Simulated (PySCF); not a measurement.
Precursor series Zr OH-H. Isolated molecules, 0 K electronic values unless said otherwise. One relaxed conformer stands for each flexible species; it need not be the lowest.

The HOMO–LUMO gap from two functionals at the same geometries (PBE-D3(BJ)/def2-SVP), both in PySCF: PBE-D3(BJ)/def2-TZVP and TPSSh-D3(BJ)/def2-TZVP. 

```tsv
species	PBE-D3(BJ)/def2-TZVP (eV)	TPSSh-D3(BJ)/def2-TZVP (eV)
0 of 4 OH replaced by H ([Zr(OH)4])	6.13	7.31
1 of 4 OH replaced by H ([Zr(OH)3(H)])	5.15	6.38
2 of 4 OH replaced by H ([Zr(OH)2(H)2])	4.01	5.31
3 of 4 OH replaced by H ([Zr(OH)(H)3])	3.97	5.28
4 of 4 OH replaced by H ([Zr(H)4])	3.69	5.06
```

Over these rows, drawn at random from the members with no instability flagged (it was tested for open shells, ions and some series alone), PBE minus TPSSh-D3(BJ): mean -1.28 eV, from -1.37 eV to -1.18 eV.
